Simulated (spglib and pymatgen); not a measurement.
Total pair distribution g(r) of the ideal crystal, all pairs weighted alike, broadened by a Gaussian of σ = 0.08 Å:

```json
[
 {"r (Å)": "2.0", "g(r)": "0.00"},
 {"r (Å)": "2.1", "g(r)": "0.02"},
 {"r (Å)": "2.2", "g(r)": "0.46"},
 {"r (Å)": "2.3", "g(r)": "2.91"},
 {"r (Å)": "2.4", "g(r)": "4.81"},
 {"r (Å)": "2.5", "g(r)": "3.21"},
 {"r (Å)": "2.6", "g(r)": "2.35"},
 {"r (Å)": "2.7", "g(r)": "1.05"},
 {"r (Å)": "2.8", "g(r)": "0.17"},
 {"r (Å)": "2.9", "g(r)": "0.36"},
 {"r (Å)": "3.0", "g(r)": "1.07"},
 {"r (Å)": "3.1", "g(r)": "1.16"},
 {"r (Å)": "3.2", "g(r)": "0.49"},
 {"r (Å)": "3.3", "g(r)": "0.37"},
 {"r (Å)": "3.4", "g(r)": "0.53"},
 {"r (Å)": "3.5", "g(r)": "0.20"},
 {"r (Å)": "3.6", "g(r)": "0.07"},
 {"r (Å)": "3.7", "g(r)": "0.33"},
 {"r (Å)": "3.8", "g(r)": "0.83"},
 {"r (Å)": "3.9", "g(r)": "1.16"},
 {"r (Å)": "4.0", "g(r)": "1.75"},
 {"r (Å)": "4.1", "g(r)": "2.38"},
 {"r (Å)": "4.2", "g(r)": "1.30"},
 {"r (Å)": "4.3", "g(r)": "0.52"},
 {"r (Å)": "4.4", "g(r)": "0.94"},
 {"r (Å)": "4.5", "g(r)": "0.79"},
 {"r (Å)": "4.6", "g(r)": "0.87"},
 {"r (Å)": "4.7", "g(r)": "1.21"},
 {"r (Å)": "4.8", "g(r)": "1.03"},
 {"r (Å)": "4.9", "g(r)": "1.31"},
 {"r (Å)": "5.0", "g(r)": "1.69"},
 {"r (Å)": "5.1", "g(r)": "1.02"},
 {"r (Å)": "5.2", "g(r)": "0.36"},
 {"r (Å)": "5.3", "g(r)": "0.73"},
 {"r (Å)": "5.4", "g(r)": "0.94"},
 {"r (Å)": "5.5", "g(r)": "0.57"},
 {"r (Å)": "5.6", "g(r)": "0.39"},
 {"r (Å)": "5.7", "g(r)": "0.91"},
 {"r (Å)": "5.8", "g(r)": "1.84"},
 {"r (Å)": "5.9", "g(r)": "1.64"},
 {"r (Å)": "6.0", "g(r)": "0.70"}
]
```

Q: Which structure gives this pair distribution?
A. Er5(SiSb)2, Cmce (No. 64), a = 14.9094 Å, b = 7.7660 Å, c = 7.7866 Å, α = β = γ = 90.00°
B. Er2Si4Mo3, P2₁/c (No. 14), a = 6.8117 Å, b = 6.8762 Å, c = 6.6923 Å, α = γ = 90.00°, β = 108.81°
C. ErCo9Si2, I4₁/amd, origin choice 1 (No. 141), a = b = 9.6482 Å, c = 6.2573 Å, α = β = γ = 90.00°
D. Y2Co3Si5, C2/c (No. 15), a = 10.7059 Å, b = 11.3600 Å, c = 5.4855 Å, α = γ = 90.00°, β = 118.72°

A: C, ErCo9Si2, I4₁/amd, origin choice 1 (No. 141), a = b = 9.6482 Å, c = 6.2573 Å, α = β = γ = 90.00°

Other candidates: Er5(SiSb)2, DFT-relaxed, Materials Project mp-1213158; Y2Co3Si5, DFT-relaxed, Materials Project mp-1188435; Er2Si4Mo3, DFT-relaxed, Materials Project mp-1106326.

Structure: Materials Project mp-1191958, relaxed with DFT. (spglib and pymatgen; tolerance 0.01 Å.)
